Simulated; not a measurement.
Input and output of a self-consistent single point for ZnCo (P1, 2 atoms in the cell) (unnamed code)

Method of the run: LDA (PW92), PAW files made with PBE (plane waves; the unnamed code).

This input was run:

Input for the unnamed code:
```yaml
# ZnCo
crystal:
  lattice:
    - [2.607220, 0.000000, 0.000000]
    - [-1.303610, 2.257919, 0.000000]
    - [0.000000, 0.000000, 4.171680]
  atoms:
    - { symbol: Zn, position: [0.656067, 0.320560, -0.006408] }
    - { symbol: Co, position: [0.010600, 0.012773, 0.506408], spin: 3.0 }
kpoints:
  mp_grid:
    grid: [9, 9, 5]
hamiltonian:
  xc: lda
  pseudopotentials:
    paw: { folder: ./paw }
    kind: paw
magnetization:
  spin_polarized: true
scf:
  occupations:
    method: fermi_dirac
    width: 0.1
output:
  forces: true
  eigenvalues: true
  stress: true
```

Output (repeated stretches shortened):

```
WARN basis.ecutwfc = 420 eV, the default
WARN dft: RAYON_NUM_THREADS=1 ignored (pool sized by the plan → 1); use --threads N
Pseudopotentials: kind: paw
Pseudopotential: Zn, paw, valence charge 12
Pseudopotential: Co, paw, valence charge 17
Crystal: 2 atoms, lattice volume = 24.558 Å³
Basis set: ecut = 420 eV, 487 PW (Γ)
Bands: 20, of which v1, the nominal top of the filled ones, is band 15 counted from 1 (14 counted from 0)
Symmetry: 1 space group operations
Space group: P1 (ITA 1), of the structure as read, at distance tolerance 2.9e-5 Å
Magnetic group: BNS 1.1 (UNI 1), of the structure as read, at distance tolerance 2.9e-5 Å
k-points: 203 of 405 (time reversal used)
PAW frozen core: Zn, regenerated for the run's functional, and the local potential with it
PAW frozen core: Co, regenerated for the run's functional, and the local potential with it
Initial density: superposition of atomic densities (chi_scale 0.1, normalization cell)
Starting moments: Σ|m| = 3 μB on 1 of 2 sites
Initial wavefunctions: pseudopotential atomic-orbital guess
Eigensolver: davidson
Functional: x = slater, c = lda
SCF iter   1: F=—  HF=-8308.835844 eV  |F-HF|=—  |Δ(HF+E_count)|=         —  Δρ=1.25e-1 (↑1.25e-1 ↓1.18e-1)  dr2=2.33e0  dr2_m=2.86e0  M=1.512 μB ∫|m|=1.619 μB  β_m=0.30  ethr=3.10e-3  ⟨swp⟩=5.5  Hψ=40655  notcnv=0
Mixer restart at iter 1: flushing history
all-band conjugate gradients solve this SCF's bands
preconditioner: auto → none
SCF iter   2: F=—  HF=-8308.641959 eV  |F-HF|=—  |Δ(HF+E_count)|=   1.94e-1  Δρ=1.03e-1 (↑7.80e-2 ↓1.03e-1)  dr2=1.27e0  dr2_m=1.74e0  M=1.409 μB ∫|m|=1.526 μB  β_m=0.65  ethr=3.10e-3  ⟨swp⟩=2.0  Hψ=17164  notcnv=0  defer=54
SCF iter   3: F=—  HF=-8310.235288 eV  |F-HF|=—  |Δ(HF+E_count)|=    1.59e0  Δρ=1.06e-1 (↑1.06e-1 ↓7.77e-2)  dr2=6.08e0  dr2_m=4.97e-2  M=1.319 μB ∫|m|=1.455 μB  β_m=0.48  ethr=3.10e-3  ⟨swp⟩=3.8  Hψ=21040  notcnv=0  defer=54
SCF iter   4: F=—  HF=-8309.064238 eV  |F-HF|=—  |Δ(HF+E_count)|=    1.17e0  Δρ=5.38e-2 (↑2.26e-2 ↓5.38e-2)  dr2=1.12e0  dr2_m=8.60e-2  M=1.077 μB ∫|m|=1.255 μB  β_m=0.37  ethr=3.10e-3  ⟨swp⟩=3.1  Hψ=21281  notcnv=0  defer=32
SCF iter   5: F=—  HF=-8308.909947 eV  |F-HF|=—  |Δ(HF+E_count)|=   1.54e-1  Δρ=5.08e-3 (↑3.95e-3 ↓5.08e-3)  dr2=1.46e-2  dr2_m=6.90e-4  M=1.120 μB ∫|m|=1.292 μB  β_m=0.60  ethr=3.10e-3  ⟨swp⟩=2.0  Hψ=13289  notcnv=0  defer=80
SCF iter   6: F=—  HF=-8308.920054 eV  |F-HF|=—  |Δ(HF+E_count)|=   1.01e-2  Δρ=4.17e-3 (↑3.85e-3 ↓4.17e-3)  dr2=8.68e-3  dr2_m=2.26e-4  M=1.143 μB ∫|m|=1.315 μB  β_m=0.59  ethr=5.05e-5  ⟨swp⟩=2.0  Hψ=17730  notcnv=0  defer=74
SCF iter   7: F=—  HF=-8308.920330 eV  |F-HF|=—  |Δ(HF+E_count)|=   2.75e-4  Δρ=3.02e-3 (↑3.02e-3 ↓1.72e-3)  dr2=1.80e-3  dr2_m=7.45e-4  M=1.137 μB ∫|m|=1.308 μB  β_m=0.80  ethr=2.99e-5  ⟨swp⟩=2.1  Hψ=10408  notcnv=0  defer=75
SCF iter   8: F=—  HF=-8308.919994 eV  |F-HF|=—  |Δ(HF+E_count)|=   3.35e-4  Δρ=1.21e-3 (↑4.21e-4 ↓1.21e-3)  dr2=5.27e-4  dr2_m=8.99e-5  M=1.127 μB ∫|m|=1.297 μB  β_m=0.65  ethr=6.19e-6  ⟨swp⟩=2.5  Hψ=11637  notcnv=0  defer=74
SCF iter   9: F=—  HF=-8308.919920 eV  |F-HF|=—  |Δ(HF+E_count)|=   7.42e-5  Δρ=4.52e-4 (↑1.09e-4 ↓4.52e-4)  dr2=4.79e-5  dr2_m=1.42e-5  M=1.128 μB ∫|m|=1.298 μB  β_m=0.59  ethr=1.82e-6  ⟨swp⟩=2.1  Hψ=10465  notcnv=0  defer=74
SCF iter  10: F=—  HF=-8308.919933 eV  |F-HF|=—  |Δ(HF+E_count)|=   1.29e-5  Δρ=9.61e-5 (↑8.55e-5 ↓9.61e-5)  dr2=5.72e-6  dr2_m=1.17e-7  M=1.129 μB ∫|m|=1.299 μB  β_m=0.79  ethr=1.65e-7  ⟨swp⟩=2.2  Hψ=10661  notcnv=0  defer=74
SCF iter  11: F=—  HF=-8308.919936 eV  |F-HF|=—  |Δ(HF+E_count)|=   2.37e-6  Δρ=3.13e-5 (↑1.08e-5 ↓3.13e-5)  dr2=3.63e-7  dr2_m=3.26e-8  M=1.129 μB ∫|m|=1.299 μB  β_m=0.78  ethr=1.97e-8  ⟨swp⟩=2.1  Hψ=9890  notcnv=0  defer=74
SCF iter  12: F=—  HF=-8308.919936 eV  |F-HF|=—  |Δ(HF+E_count)|=   5.90e-8  Δρ=5.40e-6 (↑5.40e-6 ↓5.12e-6)  dr2=1.44e-8  dr2_m=2.39e-10  M=1.129 μB ∫|m|=1.299 μB  β_m=0.79  ethr=1.25e-9  ⟨swp⟩=2.2  Hψ=10912  notcnv=0  defer=74
SCF iter  13: F=-8308.919936 eV  HF=-8308.919936 eV  |F-HF|=5.64e-10  |Δ(HF+E_count)|=   1.35e-9  Δρ=1.36e-6 (↑9.65e-7 ↓1.36e-6)  dr2=6.54e-10  dr2_m=2.29e-10  M=1.129 μB ∫|m|=1.299 μB  ethr=4.96e-11  ⟨swp⟩=3.5  Hψ=28836  notcnv=0
SCF 1 converged in 13 iterations: F = -8308.919936 eV  dr2 = 6.54e-10
SCF converged after 13 iterations
Magnetization: 1.1290 μB (15.0645 up, 13.9355 down)
Absolute magnetization: 1.3015 μB (∫|ρ↑−ρ↓|, with the PAW one-centre terms)
Spin contamination: 0.0311 ħ² per cell (⟨S²⟩ above its minimum at these occupations)
Per-site moments (μB) at R_I (Å): [(-0.023699469915533716, 1.0317547538123746), (1.2075708385496604, 1.0317547538123746)]
Free energy (F): -8308.919936 eV
Harris-Foulkes:  -8308.919936 eV  (|F-HF|=5.64e-10)
Internal energy: -8308.844411 eV  (E = F + TS)
E sigma→0 (E₀):  -8308.882173 eV
Entropy (-TS):   -0.075525 eV (-37.762 meV/atom)
Fermi energy:    14.496479 eV
--- Per-component energies (eV) ---
  E_band       = -212.992727
  E_kinetic    = 442.085184
  E_local      = -4586.240375  (includes V_loc(G=0)·N_el)
  E_nonlocal   = 1258.352513
  E_hartree    = 1910.409314
  E_xc         = -170.219822
  E_vxc        = -171.076009  (∫ρ·V_xc dr)
  E_paw        = -3332.753034  (= ΣΔE_a)
  E_vpaw       = -976.933211  (= ΣTr[D̂ρ^β])
  E_aug_tail   = -0.000283  (compensation charges beyond the density's cutoff)
  E_ewald      = -3832.453303
  E_core_change = 1.975395  (= ΣΔE_core)
  E_smearing   = -0.075525  (= −TS)
  E_closure    = 0.000000  (closes the sum)
  Σ components = -8308.919936   (vs F -8308.919936, Δ=0.00e0)
--- Forces (eV/Å), atoms counted from 1 ---
  atom   1  Zn     0.03994615     0.08692676     0.34453804
  atom   2  Co    -0.03994621    -0.08692682    -0.34453230
  max |Σ_I F_I| component: 5.73e-6 eV/Å
--- Stress (GPa, compression-positive) ---
      -13.736497       0.253621       0.091460
        0.253621     -15.085460       0.192261
        0.091460       0.192261     -14.882296
  P = ⅓ Tr σ = -14.5681 GPa (-145.681 kbar)
  The stress holds the Pulay correction. Without it, at fixed plane waves, as pw.x and ABINIT print it: P = -14.6524 GPa
--- Band table (eV; the first three rows and the last of 406) ---
  k-point 0 ↑: bands = ["-80.0936", "-43.7333", "-43.7269", "-43.7022", "4.3026", "6.5588", "7.0525", "7.0541", "7.6057", "7.6277", "11.1251", "12.6048", "12.6114", "12.9872", "13.5165", "13.5349", "17.7588", "33.5612", "33.7510", "34.4302"]
  k-point 1 ↑: bands = ["-80.0936", "-43.7333", "-43.7269", "-43.7025", "4.6045", "6.6275", "7.0477", "7.0502", "7.6067", "7.6235", "10.2702", "12.3062", "12.6207", "12.6240", "13.5159", "13.5241", "19.9150", "33.8350", "33.9509", "33.9785"]
  k-point 2 ↑: bands = ["-80.0936", "-43.7333", "-43.7269", "-43.7029", "5.2411", "7.0029", "7.0406", "7.0445", "7.6077", "7.6166", "8.3681", "12.0422", "12.6460", "12.6474", "13.5052", "13.5143", "23.9886", "28.9137", "34.2939", "34.3474"]
  k-point 202 ↓: bands = ["-78.6853", "-42.4904", "-42.4015", "-42.3953", "6.4080", "6.7682", "7.2592", "7.4000", "7.5922", "9.7562", "12.1348", "12.8587", "13.6613", "14.3223", "15.3406", "16.9496", "19.3242", "23.0648", "24.2148", "25.5261"]
```

The run converged in 13 iterations.

The starting cell comes from a database of computed structures (which also holds hypothetical and non-ambient phases and stackings), without a prior relaxation at this level. Its atoms were displaced at random from the sites of space group no. 187. With one magnetic atom in the cell only a parallel order is possible. With a pressure of about -15 GPa the cell is away from its equilibrium volume at this level. The unnamed code's pressure includes its estimate of the finite-basis (Pulay) stress.
